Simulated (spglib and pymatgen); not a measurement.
Al₂HgS₄: cubic, a = 10.3174 Å, b = 10.3174 Å, c = 10.3174 Å, α = 90.00°, β = 90.00°, γ = 90.00°.

Question: Give the spacings of the planes (-1 3 -1) and (101) and the angle between them.

Answer: d(-1 3 -1) = 3.111 Å, d(101) = 7.295 Å, angle between normals 115.2°; both lie in the zone [1 0 -1].

Question: Give the spacings of the planes (3 0 -2) and (232) and the angle between them.

Answer: d(3 0 -2) = 2.862 Å, d(232) = 2.502 Å, angle between normals 82.3°; both lie in the zone [6 -10 9].

Question: Give the spacings of the planes (-2 1 2) and (0 -1 2) and the angle between them.

Answer: d(-2 1 2) = 3.439 Å, d(0 -1 2) = 4.614 Å, angle between normals 63.4°; both lie in the zone [221].

The structure is the DFT-relaxed one (GGA, GGA+U or r2SCAN) of Materials Project entry mp-1104053. Analysis: spglib and pymatgen, 0.01 Å.
